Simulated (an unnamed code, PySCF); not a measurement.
Species: CF (charge +1, singlet). SMILES: [C][F+]
Coordinates optimised at B3LYP-D3(BJ)/def2-TZVP (unnamed code):
```xyz
2

C      0.0000     0.0000    -0.6936
F      0.0000     0.0000     0.4624
```
Charge +1, spin multiplicity 1.

Property: vertical ionisation energy (to the doublet state of charge +2; each state is the SCF solution reached for its spin), in eV. Correlated levels leave the core frozen; radicals and triplets are spin-unrestricted; no spin-orbit term is included. No relativistic terms. Basis-set limits of correlation are two-point, X^-3; Hartree-Fock from the larger set.

| level | program | vertical ionisation energy (eV) |
|---|---|---|
| B3LYP/def2-TZVPD | unnamed code | 25.95 |
| BHLYP/def2-TZVPD | unnamed code | 25.97 |
| CCSD/def2-SVPD | unnamed code | 25.65 |
| CCSD/def2-TZVPPD | unnamed code | 25.91 |
| CCSD(T)/def2-SVPD | unnamed code | 25.59 |
| CCSD(T)/def2-TZVPPD | unnamed code | 25.85 |
| CCSD(T)/CBS(aug-cc-pVTZ,aug-cc-pVQZ) | unnamed code | 25.99 |

For comparison, minus the highest occupied orbital energy (PySCF): 20.23 eV at BP86/def2-TZVPD, 26.49 eV at HF/def2-TZVPD, 22.17 eV at PW6B95/def2-TZVPD.
